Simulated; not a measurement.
Trial structure: HfF3(CH3), start shape: tetrahedral.

```xyz
8

Hf     0.5064     0.8770     0.3580
F      0.5064     0.8770     2.6124
F      2.6318     0.8770    -0.3934
F     -0.5564     2.7177    -0.3934
C     -0.6434    -1.1144    -0.4549
H     -0.2217    -1.4115    -1.4152
H     -0.5183    -1.9252     0.2627
H     -1.7047    -0.8977    -0.5762
```
Charge 0, spin multiplicity 1.

Question: Where does a relaxation with PBE/def2-TZVP with def2 ECPs, restricted take it?

Answer: After 16 energy evaluations the energy has fallen by 74.8 kcal/mol and the intended bonds are there, in a shape that is tetrahedral. The end point (C3v): minimum.

Final distances Hf1–F2 1.916 Å, Hf1–F3 1.916 Å, Hf1–F4 1.916 Å, Hf1–C5 2.212 Å; angles at Hf1 106, 106, 106, 113, 113, 113°.

Spin–orbit coupling is left out, which matters for heavy atoms. Bonds are judged by distance (1.2 times the sum of covalent radii, 1.32 for bridging hydrogen, 1.5 where pieces are held stiffly; atoms across a flat four-ring of two O, N, S or halogen bridges, and doubly bridged s-block atoms, are not joined).

The first relaxation and Hessian took very roughly 4 core-minutes.
